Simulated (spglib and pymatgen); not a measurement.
Film: CaBiAu4, F-43m (No. 216), a = b = c = 7.9958 Å, α = β = γ = 90.00°.

Substrate: Ge, Fd-3m, origin choice 1 (No. 227), a = b = c = 5.6749 Å, α = β = γ = 90.00°; face (001).

Task: Find a small coincidence cell for low-index faces of CaBiAu4 on Ge (001), and its misfit.

Result: This is not unique; one that fits is lattice matching after Zur and McGill, cells up to 250 Å², about 3 % in length and 1 % in angle, strain as put on the film; geometry alone, chemistry at the interface ignored.

```csv
film face,film meshes,substrate meshes,area (Å²),side 1 (Å),side 2 (Å),angle (°),strain 1 (%),strain 2 (%)
(001),1,2,32.2,5.67,5.67,90.0,+0.4,+0.4
(110),5,14,225.4,5.67,39.72,90.0,+0.4,-0.6
(111),8,14,225.4,5.67,39.72,90.0,+0.4,+1.4
(211),2,10,161.0,5.67,28.37,90.0,+0.4,+2.4
```

Ge: The structure is the DFT-relaxed one (GGA, GGA+U or r2SCAN) of Materials Project entry mp-32.

Coordinates from mp-1213974 of the Materials Project (computed, not measured). Analysis: spglib and pymatgen, 0.01 Å.
